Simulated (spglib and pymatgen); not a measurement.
```
CELL_PARAMETERS angstrom
     -2.15172     3.44116     3.63666
      2.15172    -3.44116     3.63666
      2.15172     3.44116    -3.63666
ATOMIC_POSITIONS crystal
  Gd 0.70664 0.95664 0.75000
  Gd 0.29336 0.04336 0.25000
  Cu 0.88900 0.33501 0.55399
  Cu 0.11100 0.66499 0.44601
  Cu 0.28102 0.33501 0.94601
  Cu 0.71898 0.66499 0.05399
```

Problem. Compute the reciprocal basis b1, b2, b3 (a_i·b_j = 2π δ_ij).

Solution. rows in 1/Å:
```
0.0000  0.9129  0.8639
1.4600  0.0000  0.8639
1.4600  0.9129  0.0000
```

Zone volume 2.303 Å⁻³.

Problem. How many irreducible k-points remain of a Γ-centred 6×6×6 mesh, with time reversal?

Solution. 46 of 216.

The structure is the DFT-relaxed one (GGA, GGA+U or r2SCAN) of Materials Project entry mp-1077933. By spglib and pymatgen, symprec 0.01 Å.
